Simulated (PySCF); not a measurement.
Gas-phase reaction: WO₃ + H₂O₂ → WO₂(OH)₂ + O

Energies from PySCF, thermal terms from the rigid-rotor harmonic-oscillator model, ideal gas at 1 bar. † marks an energy on the PBE0/def2-TZVP geometry and frequencies. MP2 and CCSD(T) freeze the core. Open shells (unrestricted): O (multiplicity 3); the rest are closed-shell singlets. Spin-orbit splitting is ignored; it lowers the true energy and changes the entropy of O. B3LYP is the form with VWN-RPA correlation. W: scalar-relativistic def2 core potential, no spin-orbit coupling. MP2 isn't extrapolated to the basis-set limit. CCSD(T) isn't extrapolated to the basis-set limit. Warning, large T1 diagnostic: WO₂(OH)₂, WO₃ (CCSD(T)/def2-TZVPP†).

ωB97X-V/def2-TZVP† gives ΔH°(298 K) = -217 kJ.

Problem. What do MP2/def2-SVP†, B3LYP/def2-TZVP†, CCSD(T)/def2-TZVPP† give?

Solution. MP2/def2-SVP†: -183 kJ; B3LYP/def2-TZVP†: -196 kJ; CCSD(T)/def2-TZVPP†: -218 kJ. For scale, ΔH°(298 K) is -217 kJ at this level, -217 kJ at ωB97M-V/def2-TZVP†, and runs from -492 to 217 kJ over the 18 levels computed.
